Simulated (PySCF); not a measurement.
Ligand exchange on a metal centre used in film growth or etching (Ta F-CH3). Gas-phase values, no solvent.

The dipole moment from two functionals at the same geometries (PBE-D3(BJ)/def2-SVP), both in PySCF: PBE-D3(BJ)/def2-TZVP and B3LYP-D3(BJ)/def2-TZVP. B3LYP has the VWN-RPA correlation part, as in Gaussian. 

```
species                                    PBE-D3(BJ)/def2-TZVP (D)  B3LYP-D3(BJ)/def2-TZVP (D)
-----------------------------------------  ------------------------  --------------------------
0 of 5 F replaced by CH3                                       0.00                        0.00
1 of 5 F replaced by CH3 ([Ta(F)4(CH3)])                       1.83                        1.98
3 of 5 F replaced by CH3 ([Ta(F)2(CH3)3])                      0.87                        0.97
5 of 5 F replaced by CH3 ([Ta(CH3)5])                          1.21                        1.32
```

Over these rows, drawn at random from the members with no instability flagged (it was tested for open shells, ions and some series alone), PBE minus B3LYP-D3(BJ): mean -0.09 D, from -0.15 D to 0.00 D.
